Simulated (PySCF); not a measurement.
Gas-phase reaction: WCl₆ + 2 WO₃ ⇌ 3 WO₂Cl₂

Method: PySCF energies plus ideal-gas RRHO corrections (1 bar). † marks an energy on the PBE0/def2-TZVP geometry and frequencies. MP2 freezes the core. All species are closed-shell singlets. B3LYP is the form with VWN-RPA correlation. W: scalar-relativistic def2 core potential, no spin-orbit coupling. MP2 isn't extrapolated to the basis-set limit; its ΔH°(298 K) is -806.1 kJ in def2-SVP and -809.9 kJ in def2-TZVPP. The harmonic model lacks anharmonicity and excited electronic states, which grow with temperature; levels with a mode under 35 cm⁻¹ are left out. Soft modes under 120 cm⁻¹ make the harmonic entropy rough for WCl₆, WO₂Cl₂.

ΔH° and ΔS° at 298 K: B3LYP/def2-TZVP† -780 kJ, 35 J/K; M06-2X/def2-TZVP† -832 kJ, 35 J/K; MP2/def2-TZVPP† -810 kJ, 35 J/K.

Problem. With the heat capacities included, give log10 K (1 bar) at 600, 1000, 1400, 1600, 2000 K from B3LYP/def2-TZVP†, M06-2X/def2-TZVP†, MP2/def2-TZVPP†.

Solution. 
```json
[
 {"T (K)": "600", "B3LYP/def2-TZVP†": "69.7", "M06-2X/def2-TZVP†": "74.2", "MP2/def2-TZVPP†": "72.3"},
 {"T (K)": "1000", "B3LYP/def2-TZVP†": "42.5", "M06-2X/def2-TZVP†": "45.2", "MP2/def2-TZVPP†": "44.1"},
 {"T (K)": "1400", "B3LYP/def2-TZVP†": "30.8", "M06-2X/def2-TZVP†": "32.8", "MP2/def2-TZVPP†": "32.0"},
 {"T (K)": "1600", "B3LYP/def2-TZVP†": "27.2", "M06-2X/def2-TZVP†": "28.9", "MP2/def2-TZVPP†": "28.2"},
 {"T (K)": "2000", "B3LYP/def2-TZVP†": "22.1", "M06-2X/def2-TZVP†": "23.5", "MP2/def2-TZVPP†": "22.9"}
]
```
